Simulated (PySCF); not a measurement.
Gas-phase reaction: BF(OH)2 + BF3 = 2 BF2OH

Method: PySCF energies plus ideal-gas RRHO corrections (1 bar). † marks an energy on the PBE0/def2-TZVP geometry and frequencies; other levels use their own. MP2 freezes the core. 6-31G* has spherical d functions here. All species are closed-shell singlets. BF(OH)2, BF2OH: computed as isolated molecules; such fragments, hydroxides, amides, oligomers or adducts are transient or little studied in the gas. MP2 isn't extrapolated to the basis-set limit; its ΔH°(298 K) is -3.7 kJ in def2-SVP and -3.4 kJ in def2-TZVPP. The harmonic model lacks anharmonicity and excited electronic states, which grow with temperature; levels with a mode under 35 cm⁻¹ are left out. Internal rotation in BF(OH)2, BF2OH is treated as a harmonic vibration of one conformer, which makes the entropy rough.

ΔH° and ΔS° at 298 K: HF/6-31G* -4 kJ, 15 J/K; MP2/def2-SVP† -4 kJ, 14 J/K; MP2/def2-TZVPP† -3 kJ, 14 J/K; PBE/def2-TZVP† -5 kJ, 14 J/K.

Problem. With the heat capacities included, give log10 K (1 bar) at 600, 800, 1400, 1600, 2500 K from HF/6-31G*, MP2/def2-SVP†, MP2/def2-TZVPP†, PBE/def2-TZVP†.

Solution. 
```json
[
 {"T (K)": "600", "HF/6-31G*": "1.1", "MP2/def2-SVP†": "1.1", "MP2/def2-TZVPP†": "1.1", "PBE/def2-TZVP†": "1.2"},
 {"T (K)": "800", "HF/6-31G*": "1.0", "MP2/def2-SVP†": "1.0", "MP2/def2-TZVPP†": "1.0", "PBE/def2-TZVP†": "1.1"},
 {"T (K)": "1400", "HF/6-31G*": "0.9", "MP2/def2-SVP†": "0.9", "MP2/def2-TZVPP†": "0.9", "PBE/def2-TZVP†": "0.9"},
 {"T (K)": "1600", "HF/6-31G*": "0.9", "MP2/def2-SVP†": "0.9", "MP2/def2-TZVPP†": "0.9", "PBE/def2-TZVP†": "0.9"},
 {"T (K)": "2500", "HF/6-31G*": "0.8", "MP2/def2-SVP†": "0.8", "MP2/def2-TZVPP†": "0.8", "PBE/def2-TZVP†": "0.9"}
]
```
